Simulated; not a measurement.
# Stack of 2H-TaOSe under 2H-WSSe, shifted by two thirds of the diagonal in a perpendicular field, part 2 of 3

Wanted: the out-of-plane response of the stack of 2H-TaOSe under 2H-WSSe, shifted by two thirds of the diagonal. A positive field points along +c.

Plane-wave DFT, PBE-D4, built-in PAW.

So far. Step 2 (Relaxing the slab): The lattice constant a goes from 3.249 to 3.207 Å.

## (3) Single point, field 0

A sawtooth potential applies the field, turning back in the middle of the vacuum. With the dipole correction the typed value is the field outside the slab. The induced dipole is small, so the SCF threshold is tight.

The cell differs from the one that the last finished run ended in (c 50.587 → 26.980 Å).

File input.yaml:

```yaml
crystal:
  lattice:
    - [3.207347389, 0.0, 0.0]
    - [-1.6036736945, 2.7776443177, 0.0]
    - [0.0, 0.0, 26.9802635439]
  atoms:
    - { symbol: Se, position: [0.3333333333, 0.6666666667, 0.3335771715], spin: 0.01 }
    - { symbol: Ta, position: [0.0, 0.0, 0.400561895], spin: 0.18 }
    - { symbol: O, position: [0.3333333333, 0.6666666667, 0.4385769911], spin: 0.06 }
    - { symbol: Se, position: [0.0, 0.0, 0.5453258751] }
    - { symbol: W, position: [0.6666666667, 0.3333333333, 0.6090604197] }
    - { symbol: S, position: [0.0, 0.0, 0.6664228285] }
magnetization:
  spin_polarized: true
kpoints:
  mp_grid: { grid: [18, 18, 1] }
  band_path:
    path: [[0, 0, 0], [0.5, 0, 0], [0.33333333, 0.33333333, 0], [0, 0, 0]]
    npoints: 16
hamiltonian:
  xc: pbe
  dispersion: d4
scf:
  occupations: { method: fermi_dirac, width: 0.05 }
  convergence: { dr2_threshold: 1.0e-10 }
efield:
  axis: 3
  dipole_correction: true
  ramp_position: 0.97
  ramp_width: 0.06
  amplitude: 0
output:
  dos: { projected: true, e_range: [-6, 5] }
  bader: true
  write_potential: true
  write_density: true
  volumetric_format: npy
  elf: true
```

Command:

```sh
dft run input.yaml --threads 4 --pin off --max-ram 6144MiB --backend cpu --events-out ev --progress --plain --runs-dir out
```

Numbers of over 12 decimals in the logs are rounded to 6 here.

The program printed:

```text
[...]
Crystal: 6 atoms, lattice volume = 240.364 Å³
Basis set: ecut = 420 eV, 4795 PW (Γ)
Bands: 43, of which v1, the nominal top of the filled ones, is band 36 counted from 1 (35 counted from 0)
Symmetry: 6 space group operations
k-points: 37 of 324 (time reversal used)
[...]
Starting moments: Σ|m| = 0.25 μB on 3 of 6 sites
[...]
SCF iter   1: F=—  HF=-32727.414747 eV  |F-HF|=—  |Δ(HF+E_count)|=         —  Δρ=1.88e-2 (↑1.83e-2 ↓1.88e-2)  dr2=4.24e0  dr2_m=2.20e-3  M=0.157 μB ∫|m|=0.158 μB  β_m=0.80  ethr=3.10e-3  p=-0.000 e·Å  D=-7.51e-7 V/Å  ΔV_dip=0.00 eV  dr2_dipole=1.81e-1  V_vac-E_F(+/−)=5.77/5.77 eV  ⟨swp⟩=9.8  Hψ=14146  notcnv=0
[...]
efield: sawtooth ramp at fractional position 0.9700 (set: `efield.ramp_position`, or a place that a band, a saddle search or an elastic batch's reference lends), width 0.0600; the density the first Hamiltonian is built on has a dipole p = -0.000 e·Å; the dipole correction subtracts the counter field D = -7.51e-7 V/Å, which shifts the + side's vacuum level by +0.00 eV against the − side's; the planar-averaged density in the ramp window peaks in size at 9.7e-6 e/Å³
[...]
SCF iter   2: F=—  HF=-32728.966164 eV  |F-HF|=—  |Δ(HF+E_count)|=    1.55e0  Δρ=1.04e-2 (↑1.02e-2 ↓1.04e-2)  dr2=1.40e0  dr2_m=5.37e-4  M=0.219 μB ∫|m|=0.221 μB  β_m=0.40  ethr=3.10e-3  p=-0.047 e·Å  D=-3.58e-2 V/Å  ΔV_dip=0.96 eV  dr2_dipole=4.11e-3  V_vac-E_F(+/−)=6.26/5.30 eV  ⟨swp⟩=2.8  Hψ=5699  notcnv=0  defer=126
density mixer auto → msr1: a metal under ldos (density of states about μ 0.63 of a free-electron gas's, 18 screened modes)
SCF iter   3: F=—  HF=-32730.442843 eV  |F-HF|=—  |Δ(HF+E_count)|=    1.48e0  Δρ=7.13e-3 (↑6.74e-3 ↓7.13e-3)  dr2=2.43e0  dr2_m=2.59e-3  M=0.322 μB ∫|m|=0.324 μB  β_m=0.32  ethr=1.97e-3  p=0.052 e·Å  D=3.91e-2 V/Å  ΔV_dip=-1.06 eV  dr2_dipole=5.26e-1  V_vac-E_F(+/−)=3.95/5.01 eV  ⟨swp⟩=3.9  Hψ=5407  notcnv=0  defer=126
[...]
SCF iter  18: F=-32730.569820 eV  HF=-32730.569820 eV  |F-HF|=1.53e-10  |Δ(HF+E_count)|=  6.26e-10  Δρ=8.29e-8 (↑7.17e-8 ↓8.29e-8)  dr2=8.57e-11  dr2_m=2.31e-12  M=0.612 μB ∫|m|=0.620 μB  ethr=1.00e-12  p=-0.035 e·Å  D=-2.63e-2 V/Å  ΔV_dip=0.71 eV  dr2_dipole=2.80e-13  V_vac-E_F(+/−)=5.74/5.03 eV  ⟨swp⟩=10.8  Hψ=12053  notcnv=0
SCF 1 converged in 18 iterations: F = -32730.569820 eV  dr2 = 8.57e-11
[...]
NSCF: frozen V_eff on 49 k-points
efield: sawtooth ramp at fractional position 0.9700 (kept from the solve that this one continues, or follows in the run), width 0.0600; the density the first Hamiltonian is built on has a dipole p = -0.035 e·Å; the dipole correction subtracts the counter field D = -2.63e-2 V/Å, which shifts the + side's vacuum level by +0.71 eV against the − side's; the planar-averaged density in the ramp window peaks in size at 1.0e-5 e/Å³
SCF converged after 18 iterations
Magnetization: 0.6116 μB (35.8058 up, 35.1942 down)
Absolute magnetization: 0.6201 μB (∫|ρ↑−ρ↓|, with the PAW one-centre terms)
[...]
Per-site moments (μB) at R_I (Å): [(0.014517, 1.067350), (0.187843, 0.873195), (0.064913, 0.873195), (0.000734392, 1.042407), (0.00108658, 0.995507), (0.000297622, 0.995507)]
Free energy (F): -32730.569820 eV
[...]
Internal energy: -32730.552739 eV  (E = F + TS)
E sigma→0 (E₀):  -32730.561279 eV
Entropy (-TS):   -0.017081 eV (-2.847 meV/atom)
Fermi energy:    2.362534 eV
Dipole field:    D = -0.026266 V/Å  (p = -0.034889 e·Å, saw-weighted, corrected)
Work function:   Φ+ = 5.7414 eV   Φ− = 5.0328 eV
Levels:          The Fermi level and band energies are counted from a zero that moves with the ramp; work functions are not
[...]
--- Band table (eV; the first three rows and the last of 74) ---
  k-point 0 ↑: bands = [... 32 lower, 1.5522, 1.5522, 2.1711, 3.3765, 5.3543, 5.3543, 5.5401, 5.6051, ... 3 higher]
  k-point 1 ↑: bands = [... 32 lower, 1.3629, 1.5062, 2.1609, 3.3362, 5.2752, 5.3722, 5.4032, 5.4849, ... 3 higher]
  k-point 2 ↑: bands = [... 32 lower, 1.1329, 1.3894, 2.0994, 3.1367, 4.9448, 5.1850, 5.2824, 5.3301, ... 3 higher]
  k-point 36 ↓: bands = [... 32 lower, -0.0496, 0.1983, 2.3682, 2.5509, 4.2221, 4.7083, 5.4425, 6.0800, ... 3 higher]
--- Bader charges: 6 sites ---
  site symbol  charge [e]  shift [e]    m [muB]
     0     Se     -0.6750     0.0031     0.0539
     1     Ta      1.8624     0.0024     0.4422
     2      O     -1.2103     0.0006     0.1107
     3     Se     -0.5061     0.0012     0.0027
     4      W      1.2260     0.0037     0.0017
     5      S     -0.6970     0.0024     0.0005
  estimated error of the sums over rays = 8.0e-4 e
```

The job ended after 53 s (4 threads of Arm Neoverse V2, shared host; peak memory 1.2 GiB).

In the SCF lines HF is the Harris–Foulkes energy and dr2 the Hartree energy of the density residual, in eV; the loop may stop once dr2 is under the threshold and the program's other checks hold. Hψ counts applications of the Hamiltonian.

This step gave:

- energy at zero smearing: -32730.5613 eV
- total moment: 0.6116 μB
- site moments: 0.01452, 0.1878, 0.06491, 7.34e-4, 0.001087, 2.98e-4 μB
- work function, upper face: 5.741 eV
- work function, lower face: 5.033 eV
- dipole along the normal: -0.03489 e·Å
- step between the vacuum levels: 0.7086 eV

Running mean over a fixed 2.7 Å (it still follows the layers) of the planar mean; the ramp of the sawtooth is left out. Table of electron's electrostatic potential energy less the Fermi level by z:

```csv
z (Å),electron's electrostatic potential energy less the Fermi level (eV)
3.5,5.03
4.0,5.03
4.5,5.03
5.0,5.03
5.5,5.02
6.0,4.99
6.5,4.82
7.0,4.05
7.5,2.35
8.0,0.421
8.5,-1.50
9.0,-3.76
9.5,-7.22
10.0,-9.68
10.5,-10.7
11.0,-10.5
11.5,-8.81
12.0,-5.49
12.5,-1.73
13.0,0.149
13.5,0.479
14.0,-0.813
14.5,-2.89
15.0,-6.19
15.5,-9.10
16.0,-9.99
16.5,-10.4
17.0,-10.6
17.5,-8.81
18.0,-4.95
18.5,-1.73
19.0,0.682
19.5,3.18
20.0,5.03
20.5,5.60
21.0,5.71
21.5,5.73
22.0,5.74
22.5,5.74
23.0,5.74
23.5,5.74
```

The density of states has structure finer than the step of the table below, so its rows give means over 0.25 eV, whole bins alone (the curve runs from -6 to 1.99 eV). Peaks (eV: height): total -5.640: 8.05, -5.170: 10.6, -5.040: 12.1, -4.260: 9.58, -2.250: 8.39, -2.060: 9.51, -0.380: 9.01; up -5.640: 5.50, -5.280: 7.10, -5.170: 6.10, -4.260: 4.74, -2.440: 4.86, -2.200: 4.71, -0.380: 8.11; down -5.500: 4.42, -5.200: 5.81, -5.040: 8.66, -4.260: 4.84, -2.250: 6.17, -2.060: 6.64, 0.180: 3.48.

The density of states by energy, zero at the Fermi level; means over each step; values in states/eV a cell:

```csv
energy (eV),total,up,down
-5.75,5.18,2.79,2.40
-5.50,5.19,2.38,2.80
-5.25,7.97,4.48,3.50
-5.00,5.43,2.15,3.28
-4.75,2.73,1.17,1.56
-4.50,4.03,2.03,2.00
-4.25,5.07,2.54,2.54
-4.00,2.75,1.35,1.40
-3.75,1.92,0.967,0.952
-3.50,3.83,1.90,1.93
-3.25,4.68,2.39,2.29
-3.00,2.91,1.45,1.46
-2.75,2.41,1.22,1.20
-2.50,4.83,2.65,2.18
-2.25,6.64,3.41,3.23
-2.00,5.77,2.50,3.28
-1.75,4.23,2.13,2.10
-1.50,4.23,2.21,2.02
-1.25,3.67,1.73,1.94
-1.00,2.01,0.985,1.03
-0.75,3.53,1.71,1.82
-0.50,3.80,2.69,1.11
-0.25,2.90,2.15,0.755
0.00,2.08,0.362,1.72
0.25,1.56,0.197,1.37
0.50,0.429,0.167,0.262
0.75,0.352,0.158,0.194
1.00,0.259,0.0943,0.165
1.25,0.153,0,0.153
1.50,0.0550,0,0.0550
1.75,0.150,0.0858,0.0645
```

Projected DOS per atom over height of the atomic layer and energy from the Fermi level. Layers: Se Ta O Se W S from below.

Ten even steps from '_' (0.00 states/eV) to '@' (3.08 states/eV), each cell a mean:
```
________..__
____________
____________
____________
__..________
__==..______
__==____--..
__..__..++::
....__......
--..__--::..
::..__--::--
##::::--..--
==......::::
..____..::..
::____----==
..____....::
..__....::::
::__::------
..__--......
..--@@::::::
::::++::::::
..::--::::..
```
Columns: height of the atomic layer (Å) from 9 to 18.0 (not evenly spaced); rows upwards: energy from the Fermi level (eV) from -5.96 to 1.96.

Projected DOS per atom, spin up over height of the atomic layer and energy from the Fermi level. Layers: Se Ta O Se W S from below.

Ten even steps from '_' (0.00 states/eV) to '@' (1.43 states/eV), each cell a mean:
```
________..__
____________
____________
____________
____________
__..________
..%%..__==..
__..__..++::
....__..::..
--::__--::..
::..__==::--
##::::==::--
++......--::
::____..::..
::____--====
..____....::
..__..::::::
::__..----==
..__--......
::--@@::::::
::--**::--::
::::==::::..
```
Columns: height of the atomic layer (Å) from 9 to 18.0 (not evenly spaced); rows upwards: energy from the Fermi level (eV) from -5.96 to 1.96.

Projected DOS per atom, spin down over height of the atomic layer and energy from the Fermi level. Layers: Se Ta O Se W S from below.

Ten even steps from '_' (0.00 states/eV) to '@' (1.65 states/eV), each cell a mean:
```
________..__
____________
____________
____________
__::________
__%%..______
________--..
______..==..
....__......
--..__--::..
::..__--::::
##..::--..--
--__....::::
..____..::..
..____----==
..____....::
..__....::::
::__::::----
..__--......
..--@@....::
::::==..::::
....::......
```
Columns: height of the atomic layer (Å) from 9 to 18.0 (not evenly spaced); rows upwards: energy from the Fermi level (eV) from -5.96 to 1.96.

Deep bands are left out, so band numbers here count from the lowest band kept and differ from the log's. Electronic bands along the path, in eV, zero at the Fermi level; # counts the bands kept:

```csv
point,up #11,up #12,up #13,up #14,down #11,down #12,down #13,down #14
Γ,-0.81,-0.81,-0.19,1.01,-0.63,-0.63,-0.18,1.47
halfway,-1.53,-1.28,-0.88,-0.20,-1.53,-1.15,-0.88,0.26
M,-1.36,-0.96,-0.93,-0.61,-1.28,-0.96,-0.93,-0.12
halfway,-2.28,-2.13,-0.36,-0.30,-2.25,-2.08,-0.36,0.21
K,-2.42,-2.23,-0.38,0.00,-2.41,-2.16,0.01,0.19
halfway,-1.84,-1.41,-0.73,-0.25,-1.72,-1.40,-0.73,0.21
Γ,-0.81,-0.81,-0.19,1.01,-0.63,-0.63,-0.18,1.47
```

Spin density in the ca plane at fractional y = 1.000, with atoms of Ta and Se and S within 0.2 Å of it.

Values in e/Å³, 5 rows by 16 columns, each cell a mean:
```
0.000 0.003 0.025 0.049 0.024 0.003 0.000 0.000 0.000 0.000 0.000 0.000 0.000 0.000 0.000 0.000
0.000 0.003 0.007 0.042 0.007 0.001 0.000 0.000 0.000 0.000 0.000 0.000 0.000 0.000 0.000 0.000
0.000 0.002 0.006 0.025 0.002 0.001 0.000 0.000 0.000 0.000 0.000 0.000 0.000 0.000 0.000 0.000
0.000 0.003 0.009 0.053 0.011 0.002 0.000 0.000 0.000 0.000 0.000 0.000 0.000 0.000 0.000 0.000
0.000 0.003 0.037 0.041 0.031 0.003 0.000 0.000 0.000 0.000 0.000 0.000 0.000 0.000 0.000 0.000
```
Columns run along c (16.0 Å, from fractional 0.28 to 0.87 of the cell), rows up along a (3.2 Å). Atoms in or near the plane, at fractional coordinates: Ta at (0.40, 0.00), Se at (0.55, 0.00), S at (0.67, 0.00).

ELF in the ca plane at fractional y = 1.000, with atoms of Ta and Se and S within 0.2 Å of it. It is the smooth field of the valence electrons, not physical close to the nuclei.

Values, 5 rows by 16 columns, each cell a mean:
```
0.00 0.00 0.00 0.00 0.00 0.02 0.13 0.28 0.47 0.55 0.10 0.39 0.74 0.59 0.31 0.62
0.00 0.00 0.00 0.00 0.01 0.15 0.55 0.65 0.34 0.26 0.31 0.13 0.58 0.57 0.24 0.41
0.00 0.00 0.00 0.00 0.01 0.26 0.71 0.71 0.42 0.32 0.49 0.05 0.20 0.27 0.26 0.20
0.00 0.00 0.00 0.00 0.00 0.09 0.42 0.57 0.35 0.34 0.21 0.21 0.72 0.66 0.26 0.53
0.00 0.00 0.00 0.00 0.00 0.01 0.07 0.20 0.47 0.52 0.10 0.44 0.68 0.49 0.32 0.58
```
Columns run along c (16.0 Å, from fractional 0.07 to 0.66 of the cell), rows up along a (3.2 Å). Atoms in or near the plane, at fractional coordinates: Ta at (0.40, 0.00), Se at (0.55, 0.00).

Electrostatic potential energy in the ca plane at fractional y = 1.000, with atoms of Ta and Se and S within 0.2 Å of it. With pseudopotentials it is smooth inside the atoms' cores, unlike the true potential.

Values in eV, 5 rows by 16 columns, each cell a mean:
```
  8   8   8   8   8   7   6   3 -25 -32   0   5 -11 -13   1 -13
  8   8   8   8   8   7   4  -2  -5  -8   4   6  -1  -3  -6  -2
  8   8   8   8   8   7   2  -7   1   1   5   7   5   2 -12  -3
  8   8   8   8   8   7   5   1 -11 -16   3   6  -6  -8  -3  -4
  8   8   8   8   8   7   6   3 -28 -34  -2   5 -11 -12   1 -16
```
Columns run along c (16.0 Å, from fractional 0.07 to 0.66 of the cell; values clipped at the 3rd and 97th percentile), rows up along a (3.2 Å). Atoms in or near the plane, at fractional coordinates: Ta at (0.40, 0.00), Se at (0.55, 0.00).

The work function of the upper face is 5.74 eV.

## (4) Single point, field 0.03 V/Å

Edit input.yaml of step 3 so:

```diff
@@ -30,6 +30,4 @@
   ramp_width: 0.06
-  amplitude: 0
+  amplitude: 0.03
 output:
-  dos: { projected: true, e_range: [-6, 5] }
-  bader: true
   write_potential: true
@@ -37,2 +35 @@
   volumetric_format: npy
-  elf: true
```

The program printed:

```text
[...]
Crystal: 6 atoms, lattice volume = 240.364 Å³
Basis set: ecut = 420 eV, 4795 PW (Γ)
Bands: 43, of which v1, the nominal top of the filled ones, is band 36 counted from 1 (35 counted from 0)
Symmetry: 6 space group operations
k-points: 37 of 324 (time reversal used)
[...]
Starting moments: Σ|m| = 0.25 μB on 3 of 6 sites
[...]
k-point 0 ↑: bands = [... 32 lower, 1.5480, 1.5480, 2.1751, 3.3724, 5.3570, 5.3570, 5.5338, 5.6061, ... 3 higher]
  k-point 1 ↑: bands = [... 32 lower, 1.3588, 1.5020, 2.1649, 3.3322, 5.2781, 5.3711, 5.4061, 5.4813, ... 3 higher]
  k-point 2 ↑: bands = [... 32 lower, 1.1345, 1.3851, 2.1032, 3.1331, 4.9463, 5.1881, 5.2763, 5.3323, ... 3 higher]
  k-point 36 ↓: bands = [... 32 lower, -0.0465, 0.1919, 2.3696, 2.5463, 4.2235, 4.7042, 5.4453, 6.0736, ... 3 higher]
[key lines of the parts left out:]
SCF converged after 19 iterations
Magnetization: 0.6102 μB (35.8051 up, 35.1949 down)
Free energy (F): -32730.569015 eV
Fermi energy:    2.359136 eV
Dipole field:    D = -0.014139 V/Å  (p = -0.018782 e·Å, saw-weighted, corrected)
```

Wall time 43 s (4 threads); peak memory 1.2 GiB; 2.8 min of CPU time.

The dipole is -0.0188 e·Å, 0.0161 e·Å from its value without field.

## (5) Single point, field -0.03 V/Å

Edit input.yaml of step 4 so:

```diff
@@ -30,3 +30,3 @@
   ramp_width: 0.06
-  amplitude: 0.03
+  amplitude: -0.03
 output:
```

The program printed:

```text
[...]
Crystal: 6 atoms, lattice volume = 240.364 Å³
Basis set: ecut = 420 eV, 4795 PW (Γ)
Bands: 43, of which v1, the nominal top of the filled ones, is band 36 counted from 1 (35 counted from 0)
Symmetry: 6 space group operations
k-points: 37 of 324 (time reversal used)
[...]
Starting moments: Σ|m| = 0.25 μB on 3 of 6 sites
[...]
k-point 0 ↑: bands = [... 32 lower, 1.5564, 1.5564, 2.1670, 3.3806, 5.3513, 5.3513, 5.5463, 5.6038, ... 3 higher]
  k-point 1 ↑: bands = [... 32 lower, 1.3672, 1.5105, 2.1567, 3.3402, 5.2722, 5.3730, 5.4001, 5.4886, ... 3 higher]
  k-point 2 ↑: bands = [... 32 lower, 1.1311, 1.3937, 2.0955, 3.1404, 4.9431, 5.1818, 5.2884, 5.3277, ... 3 higher]
  k-point 36 ↓: bands = [... 32 lower, -0.0529, 0.2048, 2.3667, 2.5557, 4.2206, 4.7124, 5.4395, 6.0865, ... 3 higher]
[key lines of the parts left out:]
SCF converged after 19 iterations
Magnetization: 0.6130 μB (35.8065 up, 35.1935 down)
Free energy (F): -32730.571108 eV
Fermi energy:    2.366049 eV
Dipole field:    D = -0.038383 V/Å  (p = -0.050985 e·Å, saw-weighted, corrected)
```

Wall time 44 s (4 threads); peak memory 1.2 GiB.

The dipole is -0.0510 e·Å, -0.0161 e·Å from its value without field.

## (6) Atoms held, field 0.15 V/Å

Edit input.yaml of step 5 so:

```diff
@@ -30,3 +30,3 @@
   ramp_width: 0.06
-  amplitude: -0.03
+  amplitude: 0.15
 output:
```

The program printed:

```text
[...]
Crystal: 6 atoms, lattice volume = 240.364 Å³
Basis set: ecut = 420 eV, 4795 PW (Γ)
Bands: 43, of which v1, the nominal top of the filled ones, is band 36 counted from 1 (35 counted from 0)
Symmetry: 6 space group operations
k-points: 37 of 324 (time reversal used)
[...]
Starting moments: Σ|m| = 0.25 μB on 3 of 6 sites
[...]
k-point 0 ↑: bands = [... 32 lower, 1.5325, 1.5325, 2.1892, 3.3570, 5.3661, 5.3661, 5.5064, 5.6086, ... 3 higher]
  k-point 1 ↑: bands = [... 32 lower, 1.3431, 1.4864, 2.1789, 3.3173, 5.2870, 5.3636, 5.4158, 5.4669, ... 3 higher]
  k-point 2 ↑: bands = [... 32 lower, 1.1394, 1.3691, 2.1166, 3.1195, 4.9507, 5.1984, 5.2520, 5.3392, ... 3 higher]
  k-point 36 ↓: bands = [... 32 lower, -0.0355, 0.1673, 2.3732, 2.5286, 4.2272, 4.6887, 5.4549, 6.0491, ... 3 higher]
[key lines of the parts left out:]
SCF converged after 19 iterations
Magnetization: 0.6045 μB (35.8022 up, 35.1978 down)
Free energy (F): -32730.570634 eV
Fermi energy:    2.346424 eV
Dipole field:    D = 0.034489 V/Å  (p = 0.045813 e·Å, saw-weighted, corrected)
```

Wall time 44 s (4 threads); peak memory 1.2 GiB; 2.9 min of CPU time.

The dipole is 0.0458 e·Å, 0.0807 e·Å from its value without field.

## (7) Single point, field 0.25 V/Å

Edit input.yaml of step 6 so:

```diff
@@ -30,3 +30,3 @@
   ramp_width: 0.06
-  amplitude: 0.15
+  amplitude: 0.25
 output:
```

The program printed:

```text
[...]
Crystal: 6 atoms, lattice volume = 240.364 Å³
Basis set: ecut = 420 eV, 4795 PW (Γ)
Bands: 43, of which v1, the nominal top of the filled ones, is band 36 counted from 1 (35 counted from 0)
Symmetry: 6 space group operations
k-points: 37 of 324 (time reversal used)
[...]
Starting moments: Σ|m| = 0.25 μB on 3 of 6 sites
[...]
k-point 0 ↑: bands = [... 32 lower, 1.5205, 1.5205, 2.1991, 3.3447, 5.3717, 5.3717, 5.4778, 5.6091, ... 3 higher]
  k-point 1 ↑: bands = [... 32 lower, 1.3309, 1.4742, 2.1887, 3.3056, 5.2915, 5.3529, 5.4220, 5.4546, ... 3 higher]
  k-point 2 ↑: bands = [... 32 lower, 1.1418, 1.3567, 2.1257, 3.1090, 4.9523, 5.2052, 5.2306, 5.3431, ... 3 higher]
  k-point 36 ↓: bands = [... 32 lower, -0.0281, 0.1476, 2.3745, 2.5147, 4.2283, 4.6765, 5.4611, 6.0294, ... 3 higher]
[key lines of the parts left out:]
SCF converged after 18 iterations
Magnetization: 0.5995 μB (35.7997 up, 35.2003 down)
Free energy (F): -32730.577915 eV
Fermi energy:    2.336627 eV
Dipole field:    D = 0.075144 V/Å  (p = 0.099817 e·Å, saw-weighted, corrected)
```

The job ended after 43 s (4 threads; peak memory 1.2 GiB; 2.8 min of CPU time).

The dipole is 0.0998 e·Å, 0.135 e·Å from its value without field.

[end of part 2 of 3]

[Logs are printed without paths, hosts, clocks, repeated set-up lines and the standing remarks that a program may print on its own settings, such as how far it seeks lower states.]

[Hosts, paths, dates, database ids (printed as entryN), source tags and the programs' standing remarks are cut or masked in the printed files.]

[Maps of the electrostatic potential energy from the program leave out the sawtooth potential of an applied field or a dipole correction, so their vacuum need not be flat; planar profiles and work functions include it.]

[The density of states shown here was stored with 400 of the rows of the run's finer table, so its peaks can read low, often by over a quarter, or be missed, and its means over a window can be off by a tenth or more.]
